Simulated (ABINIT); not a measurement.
ABINIT on ZnS (P3m1, 4 atoms in the cell)

The first run did not converge. Several remedies were tried. Method: DFT, PBEsol, plane waves, PAW (JTH v2.0 PBE PAW, files made for PBE).

Input:

```
# ZnS, JTH v2.0 PBE PAW
pp_dirpath "./"
pseudos "Zn.GGA_PBE-JTH.xml, S.GGA_PBE-JTH.xml"
acell 3.8009000247 3.8009000247 6.2287000000 Angstrom
rprim
         0.5000000000   -0.8660254038    0.0000000000
         0.5000000000    0.8660254038    0.0000000000
         0.0000000000    0.0000000000    1.0000000000
natom 4
ntypat 2
znucl 30 16
typat 1 1 2 2
xred
         0.6666666667    0.3333333333    0.5080270000
         0.3333333333    0.6666666667    0.0000000000
         0.6666666667    0.3333333333    0.8750000000
         0.3333333333    0.6666666667    0.3750000000
ecut 30
pawecutdg 60
pawxcdev 0
ixc -116133
occopt 3
tsmear 0.00073499
nband 24
kptopt 1
ngkpt 3 3 2
nshiftk 1
shiftk 0 0 0
nstep 50
tolvrs 1.0e-11
prtwf 0
prtden 0
prtvol 1
enunit 2
```

Output (repeated stretches shortened):

```
--- !BeginCycle
solver: {iscf: 17, nstep: 50, nline: 4, wfoptalg: 10, }
tolerances: {tolvrs: 1.00E-11, }
...

     iter   Etot(hartree)      deltaE(h)  residm     nres2
 ETOT  1  -147.52350867305    -1.475E+02 8.638E+00 1.621E+01
 ETOT  2  -149.38781282971    -1.864E+00 4.656E-01 2.379E+01
 ETOT  3  -149.33421706040     5.360E-02 3.766E-01 1.020E+01
 ETOT  4  -149.31974561565     1.447E-02 5.839E-02 1.302E+00
 ETOT  5  -149.32030361052    -5.580E-04 2.003E-02 7.430E-01
   [... 41 lines left out ...]
 ETOT 47  -149.32153613476    -1.322E-11 4.999E-06 1.063E-08
 ETOT 48  -149.32153613474     2.024E-11 1.457E-06 3.777E-09
 ETOT 49  -149.32153613477    -2.780E-11 6.006E-06 1.352E-08
 ETOT 50  -149.32153613476     8.697E-12 1.292E-06 9.642E-09

 Cartesian components of stress tensor (hartree/bohr^3)
  sigma(1 1)=  7.47721143E-06  sigma(3 2)=  0.00000000E+00
  sigma(2 2)=  7.47721132E-06  sigma(3 1)=  0.00000000E+00
  sigma(3 3)=  2.93435016E-05  sigma(2 1)=  0.00000000E+00
 scprqt:  WARNING -
  nstep=   50 was not enough SCF cycles to converge;
  density residual=  9.642E-09 exceeds tolvrs=  1.000E-11

 ----iterations are completed or convergence reached----

 reduced coordinates (array xred) for    4 atoms
       0.666666666700      0.333333333300      0.508027000000
       0.333333333367      0.666666666633      0.000000000000
       0.666666666700      0.333333333300      0.875000000000
   [... lines left out ...]
 Fermi (or HOMO) energy (hartree) =   0.23976   Average Vxc (hartree)=  -0.35277
   [... lines left out ...]
 Eigenvalues (hartree) for nkpt=   6  k points:
 prteigrs : prtvol=0 or 1, do not print more k-points.

 Fermi (or HOMO) energy (eV) =   6.52409   Average Vxc (eV)=  -9.59944
 Eigenvalues (   eV  ) for nkpt=   6  k points:
 prteigrs : prtvol=0 or 1, do not print more k-points.

--- !EnergyTerms
kinetic             :  2.20921055468573E+01
hartree             :  4.22782803440470E+01
xc                  : -1.07902588653176E+01
Ewald energy        : -9.23834601217156E+01
psp_core            :  1.57180076178853E+00
local_psp           : -1.48508735376285E+02
internal            : -1.49321560282174E+02
'-kT*entropy'       :  1.12895899502229E-15
total_energy        : -1.49321560282174E+02
total_energy_eV     : -4.06324629541235E+03
...

-Cartesian components of stress tensor (GPa)         [Pressure= -4.3443E-01 GPa]
- sigma(1 1)=  2.19987118E-01  sigma(3 2)=  0.00000000E+00
- sigma(2 2)=  2.19987115E-01  sigma(3 1)=  0.00000000E+00
- sigma(3 3)=  8.63315476E-01  sigma(2 1)=  0.00000000E+00

 Calculation completed.
```

Which changes of the SCF settings fix it?

One answer among several that fit: Convergence came with: diemix: default → 0.4; iscf: default → 13; diemac: default → 1. They agree within 1 meV/atom.

| change | ending | iterations | energy (eV/atom) | net moment (μB/atom) |
|---|---|---|---|---|
| diemix: default → 0.4 | converged | 40 | -1015.8115 | – |
| iscf: default → 13 | converged | 43 | -1015.8115 | – |
| diemac: default → 1 | converged | 45 | -1015.8115 | – |
| occopt: 3 → 5 | not converged | 50 | – | – |
| tsmear: 0.00073499 Ha → 0.00734986 Ha | not converged | 50 | – | – |

The starting cell has typed, rounded lattice constants, without a prior relaxation at this level. Its lattice was rescaled by up to half a per cent. One atom was moved a little off its site on purpose.
